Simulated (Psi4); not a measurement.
HCl$_{5}$Si$_{2}$, charge -1, doublet, at a GFN2-xTB geometry (a state made from the parent by changing its charge; the spin is typed, not shown lowest) (a gas-phase anion, which may not be bound at this level); PBE/STO-3G (Psi4).

Input for Psi4:
```
memory 2 GB

molecule {
-1 2
Cl    2.00365584   -1.98281306    0.40230230
Si    1.45854084   -0.23801100   -0.60294710
Cl    2.52260769    1.26642495    0.37503303
Si   -0.71568599    0.11546027    0.13756607
Cl   -2.36389574    0.39125038    1.63251723
Cl   -1.19921545    1.84676926   -0.97595558
Cl   -1.71731132   -1.39710933   -0.94873129
H     2.42073467   -0.40116737   -1.73248226
}

set {
  basis sto-3g
  reference uks
  scf_type pk
  puream true
  d_convergence 1e-8
  dft_radial_points 99
  dft_spherical_points 590
}

energy('pbe')
print_variables()
```

It wrote (shortened):

```
   => Loading Basis Set <=

    Name: STO-3G
    Role: ORBITAL
    Keyword: BASIS

         ---------------------------------------------------------
                                   SCF
               by Justin Turney, Rob Parrish, Andy Simmonett
                          and Daniel G. A. Smith
                              UKS Reference
         ---------------------------------------------------------

  ==> Geometry <==

    Molecular point group: c1
    Full point group: C1

    Geometry (in Angstrom), charge = -1, multiplicity = 2:

       Center              X                  Y                   Z               Mass
    ------------   -----------------  -----------------  -----------------  -----------------
         CL           2.017243074601    -1.985062783094     0.392812820787    34.968852682000
         SI           1.472128074601    -0.240260723094    -0.612436579213    27.976926534650
         CL           2.536194924601     1.264175226906     0.365543550787    34.968852682000
         SI          -0.702098755399     0.113210546906     0.128076590787    27.976926534650
         CL          -2.350308505399     0.389000656906     1.623027750787    34.968852682000
         CL          -1.185628215399     1.844519536906    -0.985445059213    34.968852682000
         CL          -1.703724085399    -1.399359053094    -0.958220769213    34.968852682000
         H            2.434321904601    -0.403417093094    -1.741971739213     1.007825032230

  Running in c1 symmetry.

  Rotational constants: A =      0.03009  B =      0.01713  C =      0.01428 [cm^-1]
  Rotational constants: A =    902.18951  B =    513.46087  C =    428.25093 [MHz]
  Nuclear repulsion =  919.054253610809155

  Charge       = -1
  Multiplicity = 2
  Electrons    = 115
  Nalpha       = 58
  Nbeta        = 57

  ==> Algorithm <==

  SCF Algorithm Type is PK.
  DIIS enabled.
  MOM disabled.
  Fractional occupation disabled.
  Guess Type is SAD.
  Energy threshold   = 1.00e-06
  Density threshold  = 1.00e-08
  Integral threshold = 1.00e-12

  ==> Primary Basis <==

  Basis Set: STO-3G
    Blend: STO-3G
    Number of shells: 36
    Number of basis functions: 64
    Number of Cartesian functions: 64
    Spherical Harmonics?: true
    Max angular momentum: 1

  ==> DFT Potential <==

   => LibXC <=

    Version 7.1.2
    S. Lehtola, C. Steigemann, M. J. T. Oliveira, and M. A. L. Marques,  SoftwareX 7, 1–5 (2018) (10.1016/j.softx.2017.11.002)

   => Composite Functional: PBE <=

    PBE GGA Exchange-Correlation Functional

    J.P. Perdew et. al., Phys. Rev. Lett., 77(18), 3865-3868, 1996

    Deriv               =              1
    GGA                 =           TRUE
    Meta                =          FALSE

    Exchange Hybrid     =          FALSE
    MP2 Hybrid          =          FALSE

   => Exchange Functionals <=

    1.0000     XC_GGA_X_PBE

   => Correlation Functionals <=

    1.0000     XC_GGA_C_PBE

   => LibXC Density Thresholds  <==

    XC_GGA_C_PBE:  1.00E-12
    XC_GGA_X_PBE:  1.00E-15

   => Molecular Quadrature <=

    Radial Scheme          =       TREUTLER
    Pruning Scheme         =           NONE
    Nuclear Scheme         =       TREUTLER

    Blocking Scheme        =         OCTREE
    BS radius alpha        =              1
    Pruning alpha          =              1
    Radial Points          =             99
    Spherical Points       =            590
    Total Points           =         414242
    Total Blocks           =           3014
    Max Points             =            256
    Max Functions          =             44
    Weights Tolerance      =       1.00E-15

  ==> Integral Setup <==

  Using in-core PK algorithm.
   Calculation information:
      Number of atoms:                   8
      Number of AO shells:              36
      Number of primitives:            108
      Number of atomic orbitals:        64
      Number of basis functions:        64

      Integral cutoff                 1.00e-12
[...]

   -------------------------
    Irrep   Nso     Nmo
   -------------------------
     A         64      64
   -------------------------
    Total      64      64
   -------------------------

  ==> Iterations <==

                        Total Energy        Delta E     RMS |[F,P]|

   @UKS iter SAD: -2846.23138210768820   -2.84623e+03   0.00000e+00
   @UKS iter   1: -2847.47286942166465   -1.24149e+00   7.09830e-03 ADIIS/DIIS
   @UKS iter   2: -2846.72126532159928    7.51604e-01   1.59474e-02 ADIIS/DIIS
   @UKS iter   3: -2847.67806361361727   -9.56798e-01   1.71287e-03 ADIIS/DIIS
   @UKS iter   4: -2847.68929905774257   -1.12354e-02   8.22964e-04 ADIIS/DIIS
   @UKS iter   5: -2847.69357440674776   -4.27535e-03   1.99265e-04 ADIIS/DIIS
   @UKS iter   6: -2847.69373525809442   -1.60851e-04   3.89677e-05 DIIS
   @UKS iter   7: -2847.69374196590252   -6.70781e-06   6.24417e-06 DIIS
   @UKS iter   8: -2847.69374218279381   -2.16891e-07   1.19205e-06 DIIS
   @UKS iter   9: -2847.69374219041765   -7.62384e-09   2.68528e-07 DIIS
   @UKS iter  10: -2847.69374219087695   -4.59295e-10   7.90720e-08 DIIS
   @UKS iter  11: -2847.69374219092333   -4.63842e-11   1.42851e-08 DIIS
   @UKS iter  12: -2847.69374219092606   -2.72848e-12   2.55282e-09 DIIS
  Energy and wave function converged.

  ==> Post-Iterations <==

   Electrons on quadrature grid:
      Nalpha   =   58.0000007297 ; deviation = 7.297e-07
      Nbeta    =   57.0000007311 ; deviation = 7.311e-07
      Ntotal   =  115.0000014609 ; deviation = 1.461e-06

   @Spin Contamination Metric:   2.130795209E-03
   @S^2 Expected:                7.500000000E-01
   @S^2 Observed:                7.521307952E-01
   @S   Expected:                5.000000000E-01
   @S   Observed:                5.000000000E-01

    Orbital Energies [Eh]
    ---------------------

    Alpha Occupied:

[...]
      58A      0.098405

    Alpha Virtual:

[...]
    Beta Occupied:

[...]
    Beta Virtual:

[...]
      64A      0.504656

    Final Occupation by Irrep:
              A
    DOCC [    57 ]
    SOCC [     1 ]
    NA   [    58 ]
    NB   [    57 ]

  @UKS Final Energy: -2847.69374219092606

   => Energetics <=

    Nuclear Repulsion Energy =            919.0542536108091554
    One-Electron Energy =               -5803.0648013080981400
    Two-Electron Energy =                2218.8365605305825738
    DFT Exchange-Correlation Energy =    -182.5197550242193643
    Empirical Dispersion Energy =           0.0000000000000000
    VV10 Nonlocal Energy =                  0.0000000000000000
    Total Energy =                      -2847.6937421909260593

  UHF NO Occupations:
  HONO-2 :   56  A 1.9998516
  HONO-1 :   57  A 1.9993674
  HONO-0 :   58  A 1.0000000
  LUNO+0 :   59  A 0.0006326
  LUNO+1 :   60  A 0.0001484
  LUNO+2 :   61  A 0.0001348
  LUNO+3 :   62  A 0.0000905

Computation Completed

Properties will be evaluated at   0.000000,   0.000000,   0.000000 [a0]

Properties computed using the SCF density matrix

 Multipole Moments:

 ------------------------------------------------------------------------------------
     Multipole            Electronic (a.u.)      Nuclear  (a.u.)        Total (a.u.)
 ------------------------------------------------------------------------------------

 L = 1.  Multiply by 2.5417464519 to convert [e a0] to [Debye]
 Dipole X            :         -2.0501701            2.9270812            0.8769111
 Dipole Y            :          0.3393375           -0.4846555           -0.1453179
 Dipole Z            :          1.4173007           -2.0443068           -0.6270061
 Magnitude           :                                                    1.0877624

 ------------------------------------------------------------------------------------

  Variable Map:
  ----------------------------------------------------------------------------
[...]
  Array Variable Map:
  ----------------------------------------------------------------------------
[...]
[...]
```
